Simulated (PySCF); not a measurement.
Gas-phase reaction: 2 Sn(OH)2 + O2 ⇌ 2 SnO2 + 2 H2O

Method: PySCF energies plus ideal-gas RRHO corrections (1 bar). † marks an energy on the PBE0/def2-TZVP geometry and frequencies. MP2 and CCSD(T) freeze the core. Open shells (unrestricted): O2 (multiplicity 3); the rest are closed-shell singlets. B3LYP is the form with VWN-RPA correlation. Sn: scalar-relativistic def2 core potential, no spin-orbit coupling. Sn(OH)2, SnO2: computed as isolated molecules; such fragments, hydroxides, amides, oligomers or adducts are transient or little studied in the gas. MP2 isn't extrapolated to the basis-set limit. CCSD(T) isn't extrapolated to the basis-set limit. Warning, large T1 diagnostic: SnO2 (CCSD(T)/def2-SVP†, CCSD(T)/def2-TZVPP†).

| level | ΔH°(298 K), kJ |
|---|---|
| B3LYP/def2-TZVP† | (withheld) |
| BLYP/def2-TZVP† | 336 |
| CCSD(T)/def2-SVP† | (withheld) |
| CCSD(T)/def2-TZVPP† | (withheld) |
| M06-2X/def2-TZVP† | (withheld) |
| MP2/def2-SVP† | 380 |
| PBE/def2-TZVP† | 342 |
| PBE0/def2-SVP† | 528 |
| LDA/def2-TZVP† | 373 |
| ωB97M-V/def2-TZVP† | 447 |

Question: Fill in the missing entries.

Answer: 
- B3LYP/def2-TZVP†, ΔH°(298 K), kJ: 408
- CCSD(T)/def2-SVP†, ΔH°(298 K), kJ: 439
- CCSD(T)/def2-TZVPP†, ΔH°(298 K), kJ: 351
- M06-2X/def2-TZVP†, ΔH°(298 K), kJ: 453
